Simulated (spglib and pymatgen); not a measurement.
Space group Imm2 (No. 44); a = 7.621 Å, b = 7.678 Å, c = 10.854 Å, α = β = γ = 90.00°

```
atom  site  symmetry       x       y       z
----  ----  --------  ------  ------  ------
Zr      4d       m..  0.0000  0.2491  0.5004
Sb      4c       .m.  0.2495  0.0000  0.7498
Pb      4d       m..  0.0000  0.2498  0.9997
Pb      4c       .m.  0.2519  0.0000  0.2497
O       2b       mm2  0.5000  0.0000  0.0814
O       2b       mm2  0.0000  0.5000  0.1811
O       8e         1  0.2053  0.3097  0.3725
O       2a       mm2  0.0000  0.0000  0.4219
O       2a       mm2  0.0000  0.0000  0.8169
O       8e         1  0.2973  0.3121  0.1268
O       2b       mm2  0.5000  0.0000  0.3774
```

Describe the stacking of atomic layers parallel to (010) and the surface mesh of an ideal cut.

Surface mesh 7.621 Å × 10.854 Å, angle 90.0°, area 82.71 Å². The stacking repeats (up to a lateral shift) every 3.839 Å. Layers (atoms within 0.1 Å grouped), per mesh:

```tsv
layer	height (Å)	atoms	formal charge	gap to next (Å)
1	0.00	O5 Pb2 Sb2	+4	1.45
2	1.45	O4	-8	0.47
3	1.92	Zr2 Pb2	+12	0.47
4	2.39	O4	-8	1.45
```

With formal charges Zr +4, Sb +5, Pb +2, O -2: every repeat unit of whole layers carries a dipole, Tasker type III (polar); the ideal cut needs charge compensation.

Coordinates from mp-1215826 of the Materials Project (computed, not measured). Analysis: spglib and pymatgen, 0.01 Å.
